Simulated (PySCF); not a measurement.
C₂Br₂ClF. Atoms are numbered in the order given.

```xyz
6

F     -2.3727    -0.2785     0.0000
C     -1.1440    -0.7441     0.0000
Cl    -1.0625    -2.4450     0.0000
C     -0.0805     0.0764     0.0000
Br    -0.3369     1.9279     0.0000
Br     1.6729    -0.5542     0.0000
```

Geometry: PBE0-D3(BJ)/def2-SVP. This is a generated structure with no PubChem entry under its InChIKey; it may be hypothetical.

Level of theory: PBE0-D3(BJ)/def2-SVP in PySCF 2.14.0.

Frequencies are harmonic and unscaled.

```tsv
mode	ν (cm⁻¹)	IR (km/mol)	moving atoms (share of kinetic energy)
1	107	0.1	F 50 %, Cl 30 %, Br 16 %
2	141	0.7	Br 49 %, Cl 40 %, F 9 %
3	174	0.2	Br 73 %, F 11 %, Cl 9 %
4	285	0.1	Br 50 %, Cl 32 %, F 16 %
5	291	0.8	C 86 %, F 9 %
6	367	1.0	F 50 %, Br 22 %, Cl 18 %, C 10 %
7	479	0.4	F 43 %, Cl 28 %, C 20 %
8	572	3.4	C 94 %
9	820	110.3	C 79 %, Cl 14 %
10	933	88.4	C 86 %, F 10 %
11	1245	113.3	C 72 %, F 27 %
12	1721	91.3	C 98 %
```
